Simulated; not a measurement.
## A defect in a wire: armchair graphene nanoribbon (N = 4, H edges), Co placed on top of one C

Aim: how much does this defect scatter, and at which energies?

Program: an electronic-structure code. Level of theory: DFT PBE, plane waves, PAW; relaxation of a wire's period, in the first sound run; inputs show where later runs differ. Results are calculated unless marked as measured.

Report form: the programs' logs are mostly left out.

**1. Starting point**

The cell holds 12 atoms: 8 C and 4 H. Its edges and angles: a = 12.543 Å, b = 7.000 Å, c = 4.260 Å, α = 90.0°, β = 90.0°, γ = 90.0°. Vacuum lies along a and b. The structure's axis is c.

**2. Relaxation of atoms and period**

Band widths follow the bond lengths, so the wire is relaxed first. The atoms and the third cell vector are free; the box across stays fixed as vacuum. A Fermi-Dirac smearing is set since the result may be a metal. The pressure printed is a third of the stress's trace over the whole box, vacuum included; only the stress along the axis is relaxed.

Input file input.yaml:

```yaml
crystal:
  lattice:
    - [12.543, 0.0, 0.0]
    - [0.0, 7.0, 0.0]
    - [0.0, 0.0, 4.26]
  atoms:
    - { symbol: C, position: [0.352917738, 0.5, 0.0] }
    - { symbol: C, position: [0.549004172, 0.5, 0.0] }
    - { symbol: C, position: [0.352917738, 0.5, 0.333333333] }
    - { symbol: C, position: [0.549004172, 0.5, 0.333333333] }
    - { symbol: H, position: [0.720925025, 0.5, 0.374413146] }
    - { symbol: H, position: [0.279040102, 0.5, 0.458920188] }
    - { symbol: C, position: [0.450960955, 0.5, 0.5] }
    - { symbol: C, position: [0.647047389, 0.5, 0.5] }
    - { symbol: C, position: [0.450960955, 0.5, 0.833333333] }
    - { symbol: C, position: [0.647047389, 0.5, 0.833333333] }
    - { symbol: H, position: [0.279040102, 0.5, 0.874413146] }
    - { symbol: H, position: [0.720925025, 0.5, 0.958920188] }
kpoints:
  mp_grid: { grid: [1, 1, 19] }
scf:
  occupations: { method: fermi_dirac, width: 0.05 }
hamiltonian:
  xc: pbe
relax:
  cell: { fix: [a, b, alpha, beta, gamma] }
  max_steps: 60
```

Run with:

```sh
> dft run input.yaml --threads 8 --pin off --max-ram 16384MiB --backend cpu --events-out ev --progress --plain --runs-dir out
```

It took 6.3 s on 8 threads of Arm Neoverse V1, shared host; peak memory 0.92 GiB; 39 s of CPU time.

Relaxation path:

```
step  energy less that of the first step (eV)  largest force component (eV/Å)  pressure (GPa)  volume (Å³)
   1                                   0.0000                          2.6294            0.26       374.03
   2                                  -0.2170                          0.8073            0.05       379.06
   3                                  -0.2324                          0.0689            0.07       379.46
   4                                  -0.2326                          0.0148            0.02       379.64
   5                                  -0.2326                          0.0078            0.02       379.64
  6*                                  -0.2373                          0.0072            0.04       379.64
```

Relaxation steps marked * repeat the geometry before them on a plane-wave basis chosen anew for their cell, so energy and pressure can jump there.

Forces are held to the 8 operations that the run works with; a distortion that breaks them can't arise in this run.

```
cell as run  before  after  change
      c (Å)   4.260  4.324  +1.5 %
```

The atoms that moved most (Å, along periodic axes as changes of fractional coordinates times the final cell, across vacuum about the mean position):

```
atom      dx     dy      dz  length
 H12   0.010  0.000  -0.066   0.067
  H6  -0.010  0.000  -0.066   0.067
  H5   0.010  0.000   0.066   0.067
 H11  -0.010  0.000   0.066   0.067
  C1   0.023  0.000   0.036   0.043
  C8  -0.023  0.000   0.036   0.043
  C3   0.023  0.000  -0.036   0.043
 C10  -0.023  0.000  -0.036   0.043
```

This step gave:

* cell length along the wire: 4.324 Å

The cell's length comes to 4.324 Å with spin left out.

**3. Bands of the perfect wire**

This step: DFT PBE, plane waves, PAW; channels and complex bands of a perfect wire.

At the relaxed period the Bloch states of the perfect wire are found at each energy: those that move forward count the open channels, and those that decay describe how a disturbance dies away inside the wire itself. An energy step of 0.05 eV is too coarse for the program's thermal average, and saves time.

Input file input.yaml:

```yaml
crystal:
  lattice:
    - [12.543, 0.0, 0.0]
    - [0.0, 7.0, 0.0]
    - [0.0, 0.0, 4.3239214408]
  atoms:
    - { symbol: C, position: [0.354757898, 0.5, 0.008257472] }
    - { symbol: C, position: [0.548978842, 0.5, 0.999325095] }
    - { symbol: C, position: [0.354757898, 0.5, 0.325075861] }
    - { symbol: C, position: [0.548978842, 0.5, 0.334008238] }
    - { symbol: H, position: [0.721727157, 0.5, 0.389700584] }
    - { symbol: H, position: [0.27823797, 0.5, 0.44363275] }
    - { symbol: C, position: [0.450986285, 0.5, 0.499325095] }
    - { symbol: C, position: [0.645207229, 0.5, 0.508257472] }
    - { symbol: C, position: [0.450986285, 0.5, 0.834008238] }
    - { symbol: C, position: [0.645207229, 0.5, 0.825075861] }
    - { symbol: H, position: [0.27823797, 0.5, 0.889700584] }
    - { symbol: H, position: [0.721727157, 0.5, 0.94363275] }
kpoints:
  mp_grid: { grid: [1, 1, 19] }
scf:
  occupations: { method: fermi_dirac, width: 0.05 }
hamiltonian:
  xc: pbe
output:
  transmission:
    e_range: [-1.5, 1.5]
    de: 0.05
    kmesh: [1, 1]
    reduced_basis: true
    leads: [[0, 0]]
basis:
  ecutwfc: "340 eV"
```

The job ended after 16 s (8 threads; peak memory 1.2 GiB).

This step gave:

```
channels at the energy nearest the Fermi level, one spin        : 0
slowest decay in the lead at the energy nearest the Fermi level : 0.1662 Å⁻¹
band gap                                                        : 2.463 eV
```

The open channels of the lead, one spin by energy, zero at the Fermi level:

energy (eV), open channels of the lead, one spin and a bar:
```
    -1.50       2.00 ##############################
    -1.35       1.00 ###############
    -1.20       0.00 
    -1.05       0.00 
    -0.95       0.00 
    -0.80       0.00 
    -0.65       0.00 
    -0.50       0.00 
    -0.35       0.00 
    -0.20       0.00 
    -0.05       0.00 
     0.00       0.00 
     0.05       0.00 
     0.20       0.00 
     0.35       0.00 
     0.50       0.00 
     0.65       0.00 
     0.80       0.00 
     0.95       0.00 
     1.05       0.00 
     1.20       0.00 
     1.35       2.00 ##############################
     1.50       2.00 ##############################
```

The slowest values at each energy, most degenerate partners merged, listed up to 1.5 1/Å. Table of Im kz of the slowest decaying states by energy, zero at the Fermi level:

```
energy (eV)  decay 1 (Å⁻¹)  decay 2 (Å⁻¹)  decay 3 (Å⁻¹)  decay 4 (Å⁻¹)
      -1.50          0.460          0.480          0.554          0.878
      -1.35         0.0529          0.469          0.486          0.557
      -1.20         0.0936          0.102          0.478          0.492
      -1.05          0.118          0.200          0.486          0.497
      -0.90          0.135          0.263          0.493          0.501
      -0.75          0.147          0.313          0.499          0.505
      -0.60          0.156          0.358          0.505          0.509
      -0.45          0.162          0.402          0.510          0.512
      -0.30          0.166          0.457          0.514          0.514
      -0.15          0.167          0.512          0.517          0.517
       0.00          0.166          0.504          0.518          0.520
       0.15          0.163          0.494          0.520          0.522
       0.30          0.158          0.481          0.521          0.524
       0.45          0.150          0.466          0.522          0.525
       0.60          0.140          0.448          0.522          0.525
       0.75          0.126          0.426          0.522          0.525
       0.90          0.106          0.399          0.522          0.524
       1.05         0.0787          0.364          0.521          0.523
       1.20         0.0198          0.314          0.520          0.520
       1.35          0.409          0.517          0.519          0.563
       1.50          0.438          0.513          0.518          0.561
```

By hand: a barrier of this wire, of length L, would pass T ∝ exp(−2κL) at this energy; with κ = 0.166 Å⁻¹ one decade takes ln 10 / (2κ) = 6.93 Å.

At the computed energy nearest the Fermi level there are 0 channels a spin; the gap is 2.46 eV.

**4. Relaxing the junction**

This step: DFT PBE, plane waves, PAW; relaxation of a junction in a wire, ends held.

System of this step: armchair graphene nanoribbon (N = 4, H edges), Co placed on top of one C. The cell holds 85 atoms: 56 C, 28 H and 1 Co. Cell: a = 12.543 Å, b = 7.000 Å, c = 30.267 Å, α = 90.0°, β = 90.0°, γ = 90.0°. Regions: held atoms, 48 atoms (32 C and 16 H); free atoms, 37 atoms (24 C, 12 H and 1 Co). Vacuum lies along a and b. The structure's axis is c.

37 atoms at the defect are free to relax, while 48 stay where the perfect wire has them, so that the ends still repeat as a lead. The cutoff is set under the files' recommended one to save time.

Input file input.yaml:

```yaml
crystal:
  lattice:
    - [12.543, 0.0, 0.0]
    - [0.0, 7.0, 0.0]
    - [0.0, 0.0, 30.2674500853]
  atoms:
    - { symbol: C, position: [0.354757898, 0.5, 0.001179639] }
    - { symbol: C, position: [0.548978842, 0.5, 0.999903585] }
    - { symbol: C, position: [0.354757898, 0.5, 0.046439409] }
    - { symbol: C, position: [0.548978842, 0.5, 0.047715463] }
    - { symbol: H, position: [0.721727157, 0.5, 0.055671512] }
    - { symbol: H, position: [0.27823797, 0.5, 0.063376107] }
    - { symbol: C, position: [0.450986285, 0.5, 0.071332156] }
    - { symbol: C, position: [0.645207229, 0.5, 0.07260821] }
[... 73 atom lines left out ...]
    - { symbol: C, position: [0.645207229, 0.5, 0.975010837] }
    - { symbol: H, position: [0.27823797, 0.5, 0.984242941] }
    - { symbol: H, position: [0.721727157, 0.5, 0.991947536] }
    - { symbol: Co, position: [0.645207229, 0.788571429, 0.501179639], spin: 2.0 }
magnetization:
  spin_polarized: true
kpoints:
  mp_grid: { grid: [1, 1, 1] }
scf:
  occupations: { method: fermi_dirac, width: 0.1 }
hamiltonian:
  xc: pbe
relax:
  constraints:
    - { sites: [0, 1, 2, 3, 4, 5, 6, 7, 8, 9, 10, 11, 12, 13, 14, 15, 16, 17, 18, 19, 20, 21, 22, 23, 60, 61, 62, 63, 64, 65, 66, 67, 68, 69, 70, 71, 72, 73, 74, 75, 76, 77, 78, 79, 80, 81, 82, 83] }
  f_tol: 0.07
  max_steps: 30
basis:
  ecutwfc: "340 eV"
```

Elapsed: 3.1 min, on 8 threads; peak memory 2.8 GiB; 24 min of CPU time.

Relaxation path:

```
step  energy less that of the first step (eV)  largest force component (eV/Å)
   1                                   0.0000                          1.3641
   2                                  -0.1078                          0.8100
   3                                  -0.1832                          0.4969
   4                                  -0.2818                          0.7405
   5                                  -0.3595                          0.5046
   6                                  -0.3819                          0.1225
   7                                  -0.3935                          0.0779
   8                                  -0.3965                          0.1461
   9                                  -0.3986                          0.0537
  10                                  -0.3986                          0.0535
```

The atoms that moved most (Å):

```
atom     dx      dy      dz  length
Co85  0.192  -0.171   0.694   0.740
 H48  0.018  -0.259   0.032   0.261
 H41  0.019  -0.254  -0.031   0.257
 H53  0.008   0.107   0.007   0.108
 H36  0.011   0.099  -0.010   0.100
 H47  0.030  -0.086  -0.016   0.092
 C44  0.062   0.048  -0.030   0.084
 C46  0.061   0.047   0.030   0.083
```

This step gave:

| Property | Result |
| --- | --- |
| energy at zero smearing | -19615.3792 eV |
| total moment | 1.051 μB |
| absolute moment | 1.749 μB |

Site moment by element, in μB:

```
element  atoms  mean  spread (r.m.s.)  least  largest
      C     56  0.00             0.00  -0.01     0.00
      H     28  0.00             0.00   0.00     0.00
     Co      1  1.23             0.00   1.23     1.23
```

The atoms farthest from the mean of their element:

```
atom        x, y, z (Å)  site moment (μB)
 C44  8.15, 3.55, 15.14             -0.01
 C46  8.15, 3.55, 16.57             -0.01
 C40  6.91, 3.54, 14.40              0.00
 C50  6.90, 3.53, 17.31              0.00
 C43  5.68, 3.50, 15.12              0.00
 C45  5.68, 3.50, 16.58              0.00
 C38  6.90, 3.53, 12.96              0.00
 C52  6.89, 3.52, 18.75              0.00
```

The largest force component on a free atom ends at 0.053 eV/Å, under the limit of 0.07. Co ends nearest to C at 1.94 Å and C at 1.95 Å; its sphere holds +1.23 μB.

(Part 1 of 2 ends here.)

[Logs are printed without paths, hosts, clocks, repeated set-up lines and the standing remarks that a program may print on its own settings, such as how far it seeks lower states.]

[Hosts, paths, dates, database ids (printed as entryN), source tags and the programs' standing remarks are cut or masked in the printed files.]
